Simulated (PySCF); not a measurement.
Gas-phase reaction: 3 SbH3 + C3H8 + 2 C3H5 (allyl) ⇌ 3 Sb(CH3)3

Computed with PySCF and rigid-rotor harmonic-oscillator thermochemistry at 1 bar. † marks an energy on the PBE0/def2-TZVP geometry and frequencies. Open shells (unrestricted): C3H5 (allyl) (multiplicity 2); the rest are closed-shell singlets. B3LYP is the form with VWN-RPA correlation. Sb: scalar-relativistic def2 core potential, no spin-orbit coupling.

ωB97X-V/def2-TZVP† gives ΔH°(298 K) = -553 kJ.

Task: What do r2SCAN/def2-TZVP†, B3LYP/def2-TZVP†, BLYP/def2-TZVP† give?

Result: r2SCAN/def2-TZVP†: -509 kJ; B3LYP/def2-TZVP†: -450 kJ; BLYP/def2-TZVP†: -424 kJ. For scale, ΔH°(298 K) is -553 kJ at this level, -550 kJ at ωB97M-V/def2-TZVP†, and runs from -693 to -292 kJ over the 16 levels computed.
